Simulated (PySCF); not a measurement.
H5Si2 (SMILES [SiH2-][SiH3]), charge -1, singlet, geometry from GFN2-xTB (in this run its highest filled SCF level lies above zero, so its values depend strongly on the basis, on diffuse functions most of all). Base run: PBE/aug-cc-pVDZ in PySCF.

Here is a job for PySCF.
```python
from pyscf import gto, scf, dft

mol = gto.Mole()
mol.atom = '''
    Si   -0.009761    0.207190    1.165552
    Si    0.007602   -0.113785   -1.036668
    H    -1.128046   -0.649014    1.687229
    H     1.128244   -0.614468    1.699984
    H     0.030934   -1.293999   -1.967317
    H    -1.163634    0.607094   -1.618711
    H     1.162724    0.642714   -1.605561
'''
mol.basis = 'aug-cc-pvdz'
mol.charge = -1
mol.spin = 0
mol.verbose = 3
mol.build()

mf = dft.RKS(mol)
mf.xc = 'pbe'
mf.kernel()
```

Each row names what was changed in the base input (with any setting that the change needs).

| change | ΔE vs base (mEh) | fitting functions |
|---|---|---|
| base | 0.000 | - |
| auxbasis = cc-pvtz-ri | -27.383 | 394 |
| auxbasis = autoaux | -0.017 | 621 |
| auxbasis = even-tempered beta=1.6 | -0.001 | 950 |
| auxbasis = cc-pvtz-jkfit | -0.134 | 392 |
| auxbasis = def2-universal-jkfit | -0.124 | 346 |
| auxbasis = cc-pvqz-jkfit | -0.076 | 551 |
| auxbasis = even-tempered beta=3.0 | -0.955 | 426 |
| auxbasis = def2-universal-jfit | -0.523 | 157 |
| auxbasis = cc-pvdz-jkfit | -0.155 | 339 |

A fitting set is made for a task (jfit for Coulomb, jkfit for Coulomb and exchange, ri for correlation) and for a family of orbital bases.
